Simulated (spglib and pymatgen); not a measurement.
KBaCeBiO$_{6}$ structure problem

The cell below is in an arbitrary setting: basis, origin, orientation and order of atoms are not standard.

```
KBaCeBiO6
1.0
    0.00000     0.00000     8.65283
    8.64675     0.00000     0.00000
    8.64675     8.64750     0.00000
Ba Bi Ce K O
4 4 4 4 24
Direct
  0.57961   0.45918   0.51198
  0.07961   0.95918   0.51198
  0.57961   0.95918   0.01198
  0.07961   0.45918   0.01198
  0.82961   0.95918   0.26198
  0.82961   0.95918   0.76198
  0.32961   0.45918   0.26198
  0.32961   0.45918   0.76198
  0.32961   0.95918   0.76198
  0.32961   0.95918   0.26198
  0.82961   0.45918   0.26198
  0.82961   0.45918   0.76198
  0.07961   0.95918   0.01198
  0.07961   0.45918   0.51198
  0.57961   0.95918   0.51198
  0.57961   0.45918   0.01198
  0.82661   0.19218   0.51778
  0.08551   0.44198   0.26478
  0.07371   0.97078   0.26478
  0.32641   0.22598   0.25078
  0.82641   0.21478   0.75078
  0.32661   0.20378   0.00618
  0.32661   0.71458   0.01778
  0.82661   0.72618   0.50618
  0.57371   0.47638   0.25918
  0.83261   0.72618   0.00618
  0.58551   0.97078   0.76478
  0.57371   0.44198   0.76478
  0.83281   0.70358   0.77318
  0.83281   0.21478   0.25078
  0.33261   0.71458   0.51778
  0.07371   0.94758   0.75918
  0.08551   0.47638   0.75918
  0.32641   0.69238   0.77318
  0.33261   0.20378   0.50618
  0.33281   0.22598   0.75078
  0.82641   0.70358   0.27318
  0.83261   0.19218   0.01778
  0.33281   0.69238   0.27318
  0.58551   0.94758   0.25918
```

What is the symmetry of this crystal? Give space group, standard cell and sites.

Orthorhombic, point group mmm, Pearson symbol oP40; the primitive cell holds 40 atoms. Sites, in one of the equivalent choices of origin:

Space group Pnnn, origin choice 1 (No. 48); a = 8.647 Å, b = 8.648 Å, c = 8.653 Å, α = β = γ = 90.00°

| atom | site | symmetry | x | y | z |
|---|---|---|---|---|---|
| K | 2c | 222 | 0.0000 | 0.0000 | 0.5000 |
| K | 2b | 222 | 0.5000 | 0.0000 | 0.0000 |
| Ba | 2d | 222 | 0.0000 | 0.5000 | 0.0000 |
| Ba | 2a | 222 | 0.0000 | 0.0000 | 0.0000 |
| Ce | 4e | -1 | 0.2500 | 0.2500 | 0.2500 |
| Bi | 4f | -1 | 0.7500 | 0.7500 | 0.7500 |
| O | 8m | 1 | 0.7388 | 0.0058 | 0.2470 |
| O | 8m | 1 | 0.2356 | 0.7472 | 0.0059 |
| O | 8m | 1 | 0.0056 | 0.2388 | 0.7532 |

Structure: Materials Project mp-1519450, relaxed with DFT. By spglib and pymatgen, symprec 0.01 Å.
